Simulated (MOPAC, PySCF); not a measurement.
H4FInN2, SMILES `[NH2][In]([NH2])[F]`, neutral singlet in the gas phase. 

Cartesian coordinates (Å):
SMILES: [NH2][In]([NH2])[F]
```xyz
8

N      1.8336    -0.5499     0.1823
In     0.0352     0.3402    -0.0155
N     -1.9099    -0.1860     0.0555
F      0.2344     2.2621    -0.3802
H      2.5611    -0.0267    -0.2927
H      1.8747    -1.5101    -0.1383
H     -2.1281    -0.9362     0.7005
H     -2.5010     0.6067     0.2809
```
Charge 0, spin multiplicity 1.

All levels are single points at this geometry (r2SCAN-D4/def2-TZVP); Pople sets use spherical d functions. Orbital energies aren't observables, and empty levels follow the basis.

PM6 in MOPAC gives dipole (D) = 2.85.

Question: Estimate the dipole (D) from each of these levels: PBE-D3(BJ)/def2-TZVP in PySCF; r2SCAN-D4/def2-TZVP in PySCF; B3LYP/6-311+G** (LANL2DZ on In) in PySCF; B3LYP/LANL2DZ in PySCF; PBE/6-31G* (LANL2DZ on In) in PySCF; HF/6-31G* (LANL2DZ on In) in PySCF; PM3 in MOPAC; PM7 in MOPAC.

Answer: 
```csv
level,dipole (D)
PBE-D3(BJ)/def2-TZVP in PySCF,3.09
r2SCAN-D4/def2-TZVP in PySCF,3.16
B3LYP/6-311+G** (LANL2DZ on In) in PySCF,3.52
B3LYP/LANL2DZ in PySCF,3.45
PBE/6-31G* (LANL2DZ on In) in PySCF,2.87
HF/6-31G* (LANL2DZ on In) in PySCF,3.29
PM3 in MOPAC,3.36
PM7 in MOPAC,3.17
```
